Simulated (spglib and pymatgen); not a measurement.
## Hf10MnSb5 in I422

Space group I422 (No. 97); a = b = 10.9924 Å, c = 5.5527 Å, α = β = γ = 90.00°

| atom | site | symmetry | x | y | z |
|---|---|---|---|---|---|
| Hf | 16k | 1 | 0.2178 | 0.0762 | 0.2596 |
| Hf | 4c | 222. | 0.0000 | 0.5000 | 0.0000 |
| Mn | 2b | 422 | 0.0000 | 0.0000 | 0.5000 |
| Sb | 8j | ..2 | 0.1641 | 0.3359 | 0.2500 |
| Sb | 2a | 422 | 0.0000 | 0.0000 | 0.0000 |

Q: Generate every atomic position in the conventional cell.

A: 32 atoms, in fractional coordinates:

```
atom       x       y       z
----  ------  ------  ------
Hf    0.0762  0.2178  0.7404
Hf    0.0762  0.7822  0.2596
Hf    0.2178  0.0762  0.2596
Hf    0.2178  0.9238  0.7404
Hf    0.2822  0.4238  0.7596
Hf    0.2822  0.5762  0.2404
Hf    0.4238  0.2822  0.2404
Hf    0.4238  0.7178  0.7596
Hf    0.5762  0.2822  0.7596
Hf    0.5762  0.7178  0.2404
Hf    0.7178  0.4238  0.2404
Hf    0.7178  0.5762  0.7596
Hf    0.7822  0.0762  0.7404
Hf    0.7822  0.9238  0.2596
Hf    0.9238  0.2178  0.2596
Hf    0.9238  0.7822  0.7404
Hf    0.0000  0.5000  0.0000
Hf    0.0000  0.5000  0.5000
Hf    0.5000  0.0000  0.0000
Hf    0.5000  0.0000  0.5000
Mn    0.0000  0.0000  0.5000
Mn    0.5000  0.5000  0.0000
Sb    0.1641  0.3359  0.2500
Sb    0.1641  0.6641  0.7500
Sb    0.3359  0.1641  0.7500
Sb    0.3359  0.8359  0.2500
Sb    0.6641  0.1641  0.2500
Sb    0.6641  0.8359  0.7500
Sb    0.8359  0.3359  0.7500
Sb    0.8359  0.6641  0.2500
Sb    0.0000  0.0000  0.0000
Sb    0.5000  0.5000  0.5000
```

Coordinates from mp-1224484 of the Materials Project (computed, not measured). (spglib and pymatgen; tolerance 0.01 Å.)
